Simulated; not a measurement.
Output of an unnamed-code run (abridged):

```
WARN dft: RAYON_NUM_THREADS=1 ignored (pool sized by the plan → 1); use --threads N
Pseudopotentials: kind: paw
Pseudopotential: Sb, paw, valence charge 21
Pseudopotential: Tc, paw, valence charge 15
Crystal: 4 atoms, lattice volume = 81.656 Å³
Basis set: ecut = 500 eV, 2085 PW (Γ), exchange–correlation on 72×72×72 points (8 copies of the dense FFT grid, shifted against one another)
Bands: 40, of which v1, the nominal top of the filled ones, is band 33 counted from 1 (32 counted from 0)
Symmetry: 1 space group operations
Space group: P1 (ITA 1), of the structure as read, at distance tolerance 4.3e-5 Å
k-points: 112 of 216 (time reversal used)
PAW frozen core: Sb, regenerated for the run's functional, and the local potential with it
PAW frozen core: Tc, regenerated for the run's functional, and the local potential with it
Initial density: superposition of atomic densities (chi_scale 0.1, normalization cell, long waves kept (reshape's long-wave potential 0.00 eV rms))
Initial wavefunctions: pseudopotential atomic-orbital guess
Eigensolver: davidson
Functional: x = pbesol(κ = 0.804, μ = 0.12345679012345678), c = pbesol(β = 0.046)
SCF iter   1: F=—  HF=-25192.335944 eV  |F-HF|=—  |Δ(HF+E_count)|=         —  Δρ=4.69e-2  dr2=3.72e0  ethr=3.10e-3  ⟨swp⟩=5.0  Hψ=14235  notcnv=0
all-band conjugate gradients solve this SCF's bands
preconditioner: auto → Kerker (q_TF=auto, 2.633 Å⁻¹)
SCF iter   2: F=—  HF=-25191.615627 eV  |F-HF|=—  |Δ(HF+E_count)|=   7.20e-1  Δρ=2.89e-2  dr2=1.46e0  ethr=3.10e-3  ⟨swp⟩=2.0  Hψ=5690  notcnv=0
SCF iter   3: F=—  HF=-25191.139077 eV  |F-HF|=—  |Δ(HF+E_count)|=   4.77e-1  Δρ=6.63e-3  dr2=6.11e-2  ethr=2.21e-3  ⟨swp⟩=2.0  Hψ=6700  notcnv=0
SCF iter   4: F=—  HF=-25191.116874 eV  |F-HF|=—  |Δ(HF+E_count)|=   2.22e-2  Δρ=2.16e-3  dr2=2.09e-3  ethr=9.26e-5  ⟨swp⟩=2.0  Hψ=6528  notcnv=0
SCF iter   5: F=—  HF=-25191.116086 eV  |F-HF|=—  |Δ(HF+E_count)|=   7.87e-4  Δρ=2.30e-4  dr2=4.38e-5  ethr=3.17e-6  ⟨swp⟩=2.0  Hψ=5934  notcnv=0
SCF iter   6: F=—  HF=-25191.116080 eV  |F-HF|=—  |Δ(HF+E_count)|=   6.57e-6  Δρ=5.73e-5  dr2=2.49e-6  ethr=6.64e-8  ⟨swp⟩=2.0  Hψ=6348  notcnv=0
SCF iter   7: F=-25191.116080 eV  HF=-25191.116080 eV  |F-HF|=1.62e-8  |Δ(HF+E_count)|=   2.53e-7  Δρ=1.21e-5  dr2=7.74e-8  ethr=1.52e-10  ⟨swp⟩=4.7  Hψ=21639  notcnv=0
SCF 1 converged in 7 iterations: F = -25191.116080 eV  dr2 = 7.74e-8
SCF converged after 7 iterations
Free energy (F): -25191.116080 eV
Harris-Foulkes:  -25191.116080 eV  (|F-HF|=1.62e-8)
Internal energy: -25190.883591 eV  (E = F + TS)
E sigma→0 (E₀):  -25190.999835 eV
Entropy (-TS):   -0.232488 eV (-58.122 meV/atom)
Fermi energy:    15.627480 eV
--- Per-component energies (eV) ---
  E_band       = -1011.609724
  E_kinetic    = 2182.840924
  E_local      = -7718.711607  (includes V_loc(G=0)·N_el)
  E_nonlocal   = 841.095423
  E_hartree    = 2785.911296
  E_xc         = -1585.071187
  E_vxc        = -1026.636603  (∫ρ·V_xc dr)
  E_paw        = -13308.371480  (= ΣΔE_a)
  E_vpaw       = -862.018487  (= ΣTr[D̂ρ^β])
  E_aug_tail   = -0.000213  (compensation charges beyond the density's cutoff)
  E_ewald      = -8389.605403
  E_core_change = 1.028657  (= ΣΔE_core)
  E_smearing   = -0.232488  (= −TS)
  E_closure    = -0.000000  (closes the sum)
  Σ components = -25191.116080   (vs F -25191.116080, Δ=0.00e0)
--- Forces (eV/Å), atoms counted from 1 ---
  atom   1  Sb    -0.04177400    -0.00423166    -0.03530425
  atom   2  Tc    -0.09478632    -0.00510048    -0.00840425
  atom   3  Tc     0.09416167     0.01561266     0.01010370
  atom   4  Tc     0.04237730    -0.00627919     0.03358262
  max |Σ_I F_I| component: 2.22e-5 eV/Å
--- Stress (GPa, compression-positive) ---
      -36.261361      -0.054953       0.047893
       -0.054953     -36.336706       0.124044
        0.047893       0.124044     -36.333254
  P = ⅓ Tr σ = -36.3104 GPa (-363.104 kbar)
  The stress holds the Pulay correction. Without it, at fixed plane waves, as pw.x and ABINIT print it: P = -36.3272 GPa
--- Band table (eV; the first three rows and the last of 112) ---
  k-point 0: bands = ["-81.5727", "-81.5677", "-81.5645", "-51.2042", "-50.9915", "-50.9870", "-23.2761", "-23.2618", "-23.2543", "-23.0692", "-23.0666", "-23.0625", "-22.9801", "-22.9732", "-22.9641", "-13.4700", "-13.4678", "-13.4655", "-13.4529", [...]
  k-point 1: bands = ["-81.5727", "-81.5677", "-81.5645", "-51.2032", "-50.9919", "-50.9876", "-23.2783", "-23.2667", "-23.2599", "-23.0623", "-23.0596", "-23.0461", "-22.9815", "-22.9800", "-22.9740", "-13.4707", "-13.4680", "-13.4656", "-13.4527", [...]
  k-point 2: bands = ["-81.5727", "-81.5677", "-81.5645", "-51.2010", "-50.9925", "-50.9892", "-23.2809", "-23.2722", "-23.2698", "-23.0493", "-23.0449", "-23.0261", "-23.0039", "-22.9841", "-22.9782", "-13.4720", "-13.4682", "-13.4659", "-13.4523", [...]
  k-point 111: bands = ["-81.5727", "-81.5677", "-81.5645", "-51.2003", "-50.9917", "-50.9907", "-23.2945", "-23.2764", "-23.2550", "-23.0462", "-23.0433", "-23.0365", "-23.0070", "-22.9795", "-22.9716", "-13.4708", "-13.4695", "-13.4669", [...]
```

The structure:

```
CELL_PARAMETERS angstrom
      0.00000     3.44339     3.44339
      3.44339     0.00000     3.44339
      3.44339     3.44339     0.00000
ATOMIC_POSITIONS crystal
  Sb 0.00002 0.00443 0.99996
  Tc 0.50219 0.49492 0.49753
  Tc 0.25272 0.24914 0.24583
  Tc 0.74506 0.75151 0.75667
```

Q: Write an input that gives this output.

A: Other spellings and defaults could give the same log, and not every line can be read from it. The input that was run (DFT, PBEsol, plane waves, harder PAW files (source: dft) made with PBE):

Input for the unnamed code:
```yaml
crystal:
  lattice:
    - [0.000000, 3.443394, 3.443394]
    - [3.443394, 0.000000, 3.443394]
    - [3.443394, 3.443394, 0.000000]
  atoms:
    - { symbol: Sb, position: [0.000019, 0.004425, -0.000036] }
    - { symbol: Tc, position: [0.502194, 0.494923, 0.497529] }
    - { symbol: Tc, position: [0.252725, 0.249140, 0.245832] }
    - { symbol: Tc, position: [0.745062, 0.751511, 0.756675] }
basis:
  ecutwfc: 500.0
kpoints:
  mp_grid: { grid: [6, 6, 6] }
hamiltonian:
  xc: pbesol
  pseudopotentials: { kind: paw, source: dft }
scf:
  occupations: { method: gaussian, width: 0.272 }
output:
  forces: true
  eigenvalues: true
  stress: true
```

The starting cell was generated: these elements placed on a structure prototype, without a prior relaxation; it need not be a known phase or ordering of this composition. Its atoms were displaced at random. Spin-orbit coupling is off. Spin polarisation is off. With a pressure of about -36 GPa the cell is away from its equilibrium volume at this level. The unnamed code's pressure includes its estimate of the finite-basis (Pulay) stress.

The unnamed code is a quantum-chemistry and plane-wave program.
